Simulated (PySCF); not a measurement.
Br4Ge (SMILES [Br][Ge]([Br])([Br])[Br]), singlet, geometry from GFN2-xTB; PySCF with DF-B3LYP/def2-QZVP.

The PySCF input:
```python
from pyscf import gto, scf, dft

mol = gto.Mole()
mol.atom = '''
    Br    2.023721   -0.889412    0.801768
    Ge    0.000000    0.000000   -0.000000
    Br   -1.158736   -1.652256   -1.206943
    Br   -1.315733    0.713429    1.813614
    Br    0.450748    1.828238   -1.408439
'''
mol.basis = 'def2-qzvp'
mol.charge = 0
mol.spin = 0
mol.verbose = 4
mol.max_memory = 1800
mol.build()

mf = dft.RKS(mol)
mf.xc = 'b3lyp'
mf = mf.density_fit(auxbasis='def2-universal-jkfit')
mf.kernel()
```

It wrote (shortened):

```
PySCF version 2.14.0

[INPUT] verbose = 4
[INPUT] num. atoms = 5
[INPUT] num. electrons = 172
[INPUT] charge = 0
[INPUT] spin (= nelec alpha-beta = 2S) = 0
[INPUT] symmetry False subgroup None
[INPUT] Mole.unit = angstrom
[INPUT] Symbol           X                Y                Z      unit          X                Y                Z       unit  Magmom
[INPUT]  1 Br     2.023721000000  -0.889412000000   0.801768000000 AA    3.824278442531  -1.680745091902   1.515121935440 Bohr   0.0
[INPUT]  2 Ge     0.000000000000   0.000000000000   0.000000000000 AA    0.000000000000   0.000000000000   0.000000000000 Bohr   0.0
[INPUT]  3 Br    -1.158736000000  -1.652256000000  -1.206943000000 AA   -2.189693690674  -3.122311327669  -2.280791717961 Bohr   0.0
[INPUT]  4 Br    -1.315733000000   0.713429000000   1.813614000000 AA   -2.486375023052   1.348185419322   3.427233755677 Bohr   0.0
[INPUT]  5 Br     0.450748000000   1.828238000000  -1.408439000000 AA    0.851790271195   3.454869110523  -2.661563973156 Bohr   0.0

nuclear repulsion = 2021.09411018774
number of shells = 125
number of NR pGTOs = 782
number of NR cGTOs = 375
basis = def2-qzvp
ecp = {}

******** <class 'pyscf.df.df_jk.DFRKS'> ********
method = DFRKS
initial guess = minao
damping factor = 0
level_shift factor = 0
DIIS = <class 'pyscf.scf.diis.CDIIS'>
diis_start_cycle = 1
diis_space = 8
diis_damp = 0
SCF conv_tol = 1e-09
SCF conv_tol_grad = None
SCF max_cycles = 50
direct_scf = False
XC library pyscf.dft.libxc version 7.1.2
    S. Lehtola, C. Steigemann, M. J. T. Oliveira, and M. A. L. Marques,  SoftwareX 7, 1–5 (2018)
XC functionals = b3lyp
    P. J. Stephens, F. J. Devlin, C. F. Chabalowski, and M. J. Frisch,  J. Phys. Chem. 98, 11623 (1994)
radial grids:
    Treutler-Ahlrichs [JCP 102, 346 (1995); DOI:10.1063/1.469408] (M4) radial grids

becke partition: Becke, JCP 88, 2547 (1988); DOI:10.1063/1.454033
pruning grids: <function nwchem_prune>
grids dens level: 3
symmetrized grids: False
atomic radii adjust function: <function treutler_atomic_radii_adjust>
small_rho_cutoff = 0
Set gradient conv threshold to 3.16228e-05
Initial guess from minao.
tot grids = 102336
******** <class 'pyscf.df.df.DF'> ********
auxbasis = def2-universal-jkfit
init E= -12358.4010036098
  HOMO = -0.310789661384458  LUMO = -0.135451057499573  gap/eV = 4.77121
cycle= 1 E= -12374.0270569574  delta_E= -15.6  |g|= 2.79  |ddm|= 2.89
  HOMO = -0.335272237136898  LUMO = -0.2084276605967  gap/eV = 3.45162
cycle= 2 E= -12373.794706127  delta_E= 0.232  |g|= 2.03  |ddm|= 1.43
  HOMO = -0.299777529654874  LUMO = -0.0921242671992323  gap/eV = 5.65053
cycle= 3 E= -12374.0241684684  delta_E= -0.229  |g|= 1.08  |ddm|= 1.44
  HOMO = -0.31589104600157  LUMO = -0.150332776776526  gap/eV = 4.50507
cycle= 4 E= -12374.2030958042  delta_E= -0.179  |g|= 0.317  |ddm|= 0.713
  HOMO = -0.315436720225438  LUMO = -0.141782964405889  gap/eV = 4.72536
cycle= 5 E= -12374.2162013522  delta_E= -0.0131  |g|= 0.0355  |ddm|= 0.169
  HOMO = -0.314378302782762  LUMO = -0.142637611450615  gap/eV = 4.67330
cycle= 6 E= -12374.2163918653  delta_E= -0.000191  |g|= 0.0162  |ddm|= 0.0382
  HOMO = -0.314377215657101  LUMO = -0.141823125616021  gap/eV = 4.69544
cycle= 7 E= -12374.2164696085  delta_E= -7.77e-05  |g|= 0.00184  |ddm|= 0.0131
  HOMO = -0.314537988198133  LUMO = -0.141933891034588  gap/eV = 4.69680
cycle= 8 E= -12374.2164702001  delta_E= -5.92e-07  |g|= 0.000254  |ddm|= 0.00135
  HOMO = -0.314526384960503  LUMO = -0.141919853395553  gap/eV = 4.69686
cycle= 9 E= -12374.2164702078  delta_E= -7.67e-09  |g|= 2.66e-05  |ddm|= 0.000152
  HOMO = -0.314529159189911  LUMO = -0.141924469461756  gap/eV = 4.69681
cycle= 10 E= -12374.216470208  delta_E= -1.96e-10  |g|= 4.62e-06  |ddm|= 2.77e-05
  HOMO = -0.314528509567863  LUMO = -0.141923600894499  gap/eV = 4.69682
Extra cycle  E= -12374.216470208  delta_E= -1.64e-11  |g|= 5.43e-06  |ddm|= 6.23e-06
converged SCF energy = -12374.216470208
```
